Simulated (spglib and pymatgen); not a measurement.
Space group P-3m1 (No. 164); a = 3.738 Å, b = 3.738 Å, c = 6.522 Å, α = 90.00°, β = 90.00°, γ = 120.00°

```tsv
atom	site	symmetry	x	y	z
Er	2d	3m.	0.3333	0.6667	0.2836
S	1a	-3m.	0.0000	0.0000	0.0000
O	2d	3m.	0.6667	0.3333	0.3708
```

### Question
Describe the stacking of atomic layers parallel to (001) and the surface mesh of an ideal cut.

### Answer
Surface mesh 3.738 Å × 3.738 Å, angle 120.0°, area 12.10 Å². The stacking repeats (up to a lateral shift) every 6.522 Å. Layers (atoms within 0.1 Å grouped), per mesh:

```tsv
layer	height (Å)	atoms	gap to next (Å)
1	0.00	S	1.85
2	1.85	Er	0.57
3	2.42	O	1.69
4	4.10	O	0.57
5	4.67	Er	1.85
```

The structure is the DFT-relaxed one (GGA, GGA+U or r2SCAN) of Materials Project entry mp-12671. Analysis: spglib and pymatgen, 0.01 Å.
